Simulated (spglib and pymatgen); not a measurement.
BaEr2CoO5 in Immm

Space group Immm (No. 71); a = 3.6590 Å, b = 5.7151 Å, c = 11.4802 Å, α = 90.00°, β = 90.00°, γ = 90.00°

```csv
atom,site,symmetry,x,y,z
Ba,2b,mmm,0.5000,0.0000,0.0000
Er,4i,mm2,0.0000,0.0000,0.2951
Co,2d,mmm,0.0000,0.5000,0.0000
O,8l,m..,0.0000,0.2586,0.1532
O,2c,mmm,0.0000,0.0000,0.5000
```

### Question
Do the factor-group analysis of the Γ-point phonons.

### Answer
Point group mmm, 9 atoms in the primitive cell, 27 modes. Γ = 3Ag + B1g + 2B2g + 3B3g + Au + 6B1u + 6B2u + 5B3u. Acoustic: B1u + B2u + B3u. IR active: 5B1u + 5B2u + 4B3u. Raman active: 3Ag + B1g + 2B2g + 3B3g. Silent: Au. (Labels as in phonopy's character tables, standard setting.)

Structure: Materials Project mp-18746, relaxed with DFT. Worked out with spglib and pymatgen to 0.01 Å.
